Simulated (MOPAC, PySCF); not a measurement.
H₃ClOSi, SMILES `O[SiH2]Cl` (H–O–Si–Cl torsion 61°), neutral singlet in the gas phase. 

Cartesian coordinates (Å):
```xyz
6

O     -1.2922     0.0053    -0.2015
Si     0.3150    -0.2235    -0.0283
Cl     1.0890     0.9868     1.4415
H     -1.6076     0.8736    -0.4570
H      0.4881    -1.6295     0.3795
H      1.0605     0.1097    -1.2638
```
Charge 0, multiplicity 1.

All levels are single points at this geometry (PBE0-D4/def2-TZVP); Pople sets use spherical d functions. Orbital energies aren't observables, and empty levels follow the basis.

```
level                       HOMO (eV)  LUMO (eV)  gap (eV)  dipole (D)  vertical IE, Delta-SCF (eV)
--------------------------  ---------  ---------  --------  ----------  ---------------------------
PBE0-D4/def2-TZVP in PySCF      -8.88       0.18      9.06        1.46                        11.22
B3LYP/3-21G in PySCF            -8.56       0.66      9.22        2.28                            –
B3LYP/6-311+G** in PySCF        -8.74      -0.63      8.11        1.57                            –
B3LYP/6-31G* in PySCF           -8.54       0.37      8.90        1.74                        11.13
B3LYP/LANL2DZ in PySCF          -8.72       0.27      8.99        2.09                            –
M06-2X/6-31G* in PySCF         -10.11       1.42     11.53        1.82                            –
PBE/6-31G* in PySCF             -7.36      -0.28      7.08        1.73                        10.68
SVWN5/6-31G* in PySCF           -7.40      -0.48      6.92        1.76                            –
HF/3-21G in PySCF              -12.32       4.19     16.51        2.49                            –
HF/6-31G* in PySCF             -12.22       3.84     16.06        1.87                        11.80
AM1 in MOPAC                   -11.29      -0.23     11.06        1.73                            –
PM3 in MOPAC                    -9.95       0.03      9.98        2.21                            –
PM7 in MOPAC                   -11.48      -0.47     11.02        1.92                            –
```
